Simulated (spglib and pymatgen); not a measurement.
A powder of DyMn12 is tetragonal.

Simulated powder pattern, Cu Kα, λ = 1.54184 Å (kinematic, ideal powder, no thermal factors, no anomalous dispersion; the 18 strongest lines at most, above 1 %, up to 2θ = 90°):

| 2θ (°) | I/Imax (%) |
|---|---|
| 19.93 | 9.8 |
| 28.27 | 39 |
| 31.62 | 17 |
| 34.78 | 49 |
| 34.94 | 18 |
| 40.32 | 58 |
| 40.37 | 100 |
| 40.51 | 71 |
| 42.88 | 9.6 |
| 45.50 | 24 |
| 47.84 | 11 |
| 58.48 | 13 |
| 66.34 | 21 |
| 71.65 | 10 |
| 73.34 | 21 |
| 73.43 | 19 |
| 87.27 | 9.9 |
| 87.63 | 11 |

Task: Assign Miller indices and find the cell.

Result: Centring I, a = b = 8.947 Å, c = 5.136 Å, α = β = γ = 90.00°. Lines: 19.93° (101), 28.27° (211), 31.62° (310), 34.78° (301), 34.94° (002), 40.32° (400), 40.37° (321), 40.51° (202), 42.88° (330), 45.50° (222), 47.84° (312), 58.48° (422), 66.34° (323), 71.65° (532), 73.34° (631), 73.43° (602), 87.27° (642), 87.63° (404). The structure behind the pattern has space group I4/mmm (No. 139); the lines alone need not fix it.

Structure: Materials Project mp-20656, relaxed with DFT. By spglib and pymatgen, symprec 0.01 Å.
